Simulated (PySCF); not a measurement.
Gas-phase reaction: 3 Si₂H₅ = 3 SiH₃ + c-Si₃H₆

Energies from PySCF, thermal terms from the rigid-rotor harmonic-oscillator model, ideal gas at 1 bar. † marks an energy on the PBE0/def2-TZVP geometry and frequencies; other levels use their own. CCSD(T) freezes the core. Open shells (unrestricted): Si₂H₅ (multiplicity 2), SiH₃ (multiplicity 2); the rest are closed-shell singlets. Si₂H₅, c-Si₃H₆: computed as isolated molecules; such fragments, hydroxides, amides, oligomers or adducts are transient or little studied in the gas. CCSD(T) isn't extrapolated to the basis-set limit.

LDA/def2-TZVP† gives ΔH°(298 K) = 170 kJ.

**Question.** What do PBE/def2-SVP, CCSD(T)/def2-SVP†, ωB97M-V/def2-TZVP† give?

**Answer.** PBE/def2-SVP: 159 kJ; CCSD(T)/def2-SVP†: 158 kJ; ωB97M-V/def2-TZVP†: 168 kJ. For scale, ΔH°(298 K) is 170 kJ at this level, 168 kJ at ωB97M-V/def2-TZVP†, and runs from 154 to 259 kJ over the 20 levels computed.
